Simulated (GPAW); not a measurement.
# Screening of a field by Cr2NCl2 MXene monolayer, part 2 of 2

Aim: the dipole that a field along the normal induces in Cr2NCl2 MXene monolayer.

GPAW 26.7.0; GPAW, PAW setups; layer in a repeated cell with vacuum, relaxation of atoms and in-plane cell (the session's first sound run).

So far. Step 4 (Field on): The dipole is now -0.0655 e Å, against 9.6e-4 in the run without a field. Step 5 (In a field): The dipole is now -0.0328 e Å, against 9.6e-4 in the run without a field.

### 7. In a field (continued)

The electrostatic potential energy of an electron (without an applied field's), less the Fermi level, planar mean oscillates, so the rows of the table below give means over windows of 1.43 Å about each position, cut where the curve ends. Its maxima inside the range that stand out by 2 % of the span (Å: eV): 8.8: -3.70, 10.2: -7.55, 11.2: -7.59, 12.6: -3.87. Its minima: 8.0: -19.5, 9.6: -15.1, 10.7: -13.2, 11.8: -15.2, 13.4: -19.7.

The electrostatic potential energy of an electron (without an applied field's), less the Fermi level, planar mean by z; means over each step:

z (Å), electrostatic potential energy of an electron (without an applied field's), less the Fermi level, planar mean (eV) and a bar from the least value:
```
     0.71        5.0 ##############################
     2.15        5.0 ##############################
     3.58        5.0 ##############################
     5.01        5.0 ##############################
     6.44        4.4 #############################
     7.87       -9.7 
     9.30       -9.5 
    10.73       -9.6 
    12.16       -9.5 
    13.59       -9.7 
    15.02        4.2 ############################
    16.45        4.7 #############################
    17.88        4.7 #############################
    19.31        4.7 #############################
    20.74        4.7 #############################
```

### 8. Field on

Input file run.py:

```python
import json
import numpy as np
from ase import Atoms
from gpaw import GPAW, PW
from gpaw.external import ConstantElectricField

slab = Atoms(
    ['Cl', 'Cr', 'N', 'Cr', 'Cl'],
    positions=[
        [0.00000, 1.81800, 8.00000],
        [1.57443, 0.90900, 9.61679],
        [0.00000, -0.00000, 10.70097],
        [0.00000, 1.81800, 11.78516],
        [1.57443, 0.90900, 13.40194]],
    cell=[[3.14887, 0.0, 0.0], [-1.57443, 2.727, 0.0], [0.0, 0.0, 21.4019]],
    pbc=[True, True, False],
    magmoms=[0.0, 2.0, 0.0, 2.0, 0.0])

slab.calc = GPAW(mode=PW(500), xc='PBE', kpts={'size': (12, 12, 1), 'gamma': True},
                 occupations={'name': 'fermi-dirac', 'width': 0.05}, nbands='160%',
                 convergence={'density': 1e-05}, maxiter=200,
                 poissonsolver={'dipolelayer': 'xy'},
                 external=ConstantElectricField(0.1, [0, 0, 1]),
                 symmetry={'tolerance': 1e-3}, txt='slab.txt')
result = {}
energy = slab.get_potential_energy()
fermi = slab.calc.get_fermi_level()
v = slab.calc.get_electrostatic_potential().mean((0, 1)) - fermi
n = slab.calc.get_pseudo_density().mean((0, 1))
L = slab.cell[2, 2]
z = np.arange(len(v)) * L / len(v)
low, high = slab.positions[:, 2].min(), slab.positions[:, 2].max()
below, above = np.interp([low - 5.8, high + 5.8], z, v)
slopes = [np.interp(x, z, np.gradient(v, z)) for x in (low - 5.8, high + 5.8)]
eps = np.array([[slab.calc.get_eigenvalues(k, s) for k in range(len(slab.calc.get_ibz_k_points()))]
                for s in range(slab.calc.get_number_of_spins())]) - fermi
top, bottom = eps[eps < 0].max(), eps[eps > 0].min()
dipole = slab.get_dipole_moment()[2]
print(f'energy {energy:.4f} eV, Fermi level {fermi:.4f} eV, dipole {dipole:.5f} e A')
print(f'potential 5.8 A off the faces, from the Fermi level: lower {below:.4f} eV, upper {above:.4f} eV')
print(f'slope of the potential there: lower {slopes[0]:.5f}, upper {slopes[1]:.5f} eV/A')
print(f'nearest levels on the mesh: {top:.4f} and {bottom:.4f} eV')
print('magnetic moment', round(slab.get_magnetic_moment(), 3))
result.update(energy=energy, fermi=fermi, dipole=dipole, below=below, above=above, slopes=slopes, edges=[top, bottom],
              z=z.tolist(), v=v.tolist(), n=n.tolist(), positions=slab.positions.tolist(),
              forces=slab.get_forces(apply_constraint=False).tolist(), moments=slab.get_magnetic_moments().tolist())
json.dump(result, open('result.json', 'w'))
```

Launch:

```sh
> OMP_NUM_THREADS=1 OPENBLAS_NUM_THREADS=1 python run.py
```

Wall time 15 min (1 thread of Intel Xeon Platinum 8175M at 2.50GHz (Skylake/Cascade Lake), shared host); peak memory 0.65 GiB.

The dipole is now 0.0328 e Å, against 9.6e-4 in the run without a field.

### 9. Field on

Edit run.py of step 8 so:

```diff
@@ -22,3 +22,3 @@
                  poissonsolver={'dipolelayer': 'xy'},
-                 external=ConstantElectricField(0.1, [0, 0, 1]),
+                 external=ConstantElectricField(0.2, [0, 0, 1]),
                  symmetry={'tolerance': 1e-3}, txt='slab.txt')
```

Run time: 16 min. Hardware: 1 thread; peak memory 0.65 GiB.

The dipole is now 0.0655 e Å, against 9.6e-4 in the run without a field.

### 10. In a field

Edit run.py of step 9 so:

```diff
@@ -22,3 +22,3 @@
                  poissonsolver={'dipolelayer': 'xy'},
-                 external=ConstantElectricField(0.2, [0, 0, 1]),
+                 external=ConstantElectricField(0.3, [0, 0, 1]),
                  symmetry={'tolerance': 1e-3}, txt='slab.txt')
```

It took 20 min on 1 thread; peak memory 0.65 GiB.

The dipole is now 0.0984 e Å, against 9.6e-4 in the run without a field.

### 11. The series

The members are put on one axis.

This step: induced dipole against applied field (GPAW 26.7.0).

Dipole along the normal against field:

```csv
field (V/Å),dipole along the normal (e·Å)
-0.200,-0.0655
-0.100,-0.0328
-0.050,-0.0164
0.000,9.6e-4
0.050,0.0164
0.100,0.0328
0.200,0.0655
0.300,0.0984
```

### 12. Results

* work function, upper and lower face: 4.828 and 4.841 eV
* dipole along the normal: 9.6e-4 e Å, near the numerical noise
* induced dipole per field: 0.328 e Å per V/Å
* out-of-plane polarisability per area, α/(ε0 A): 6.91 Å

The field induces 0.328 e Å per V/Å, a polarisable thickness α/(ε0 A) of 6.91 Å beside 5.40 Å between the outermost nuclei. A perfect conductor would give the distance between its two image planes; a dielectric of thickness t gives t(1 - 1/ε). The induced dipole is linear in the field over this range. The starting lattice was a guess from atomic radii; the relaxation moved it by 14 %. The small printed dipole stands for a step of -20 meV from the lower to the upper face, and the probes find -14 meV; values this small are near the numerical noise of both. One magnetic start was tried; another order may lie lower. The layer's cell and atoms come from the relaxation; spin-orbit coupling and temperature are left out.

[Logs are printed without paths, hosts, clocks, repeated set-up lines and the standing remarks that a program may print on its own settings, such as how far it seeks lower states.]

[Hosts, paths, dates, database ids (printed as entryN), source tags and the programs' standing remarks are cut or masked in the printed files.]
